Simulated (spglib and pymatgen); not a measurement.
Total pair distribution g(r) of the ideal crystal, all pairs weighted alike, broadened by a Gaussian of σ = 0.08 Å:

```
r (Å)  g(r)
-----  ----
1.6    0.00
1.7    0.09
1.8    0.89
1.9    2.74
2.0    2.95
2.1    1.71
2.2    1.27
2.3    0.48
2.4    0.20
2.5    0.50
2.6    1.03
2.7    1.08
2.8    0.64
2.9    0.85
3.0    1.54
3.1    1.60
3.2    1.28
3.3    0.55
3.4    0.18
3.5    0.27
3.6    0.69
3.7    1.28
3.8    1.62
3.9    0.94
4.0    0.66
4.1    0.85
4.2    1.44
4.3    1.64
4.4    1.32
4.5    0.90
4.6    0.76
4.7    0.81
4.8    1.14
4.9    1.17
5.0    0.91
5.1    0.67
5.2    1.06
5.3    1.40
5.4    1.06
5.5    0.81
5.6    0.92
5.7    1.10
5.8    1.02
5.9    0.89
6.0    0.85
```

Task: To which candidate does the pair distribution belong?
(A) Ti3O5, C2/m (No. 12), a = 9.7807 Å, b = 3.7872 Å, c = 9.9611 Å, α = γ = 90.00°, β = 91.87°
(B) TiO, P-62m (No. 189), a = b = 4.9891 Å, c = 2.8733 Å, α = β = 90.00°, γ = 120.00°
(C) TiO2, Pbcn (No. 60), a = 4.5454 Å, b = 5.5196 Å, c = 4.9092 Å, α = β = γ = 90.00°

Result: A, Ti3O5, C2/m (No. 12), a = 9.7807 Å, b = 3.7872 Å, c = 9.9611 Å, α = γ = 90.00°, β = 91.87°

Other candidates: TiO, DFT-relaxed, Materials Project mp-1071163; TiO2, DFT-relaxed, Materials Project mp-1439.

The structure is the DFT-relaxed one (GGA, GGA+U or r2SCAN) of Materials Project entry mp-556480. By spglib and pymatgen, symprec 0.01 Å.
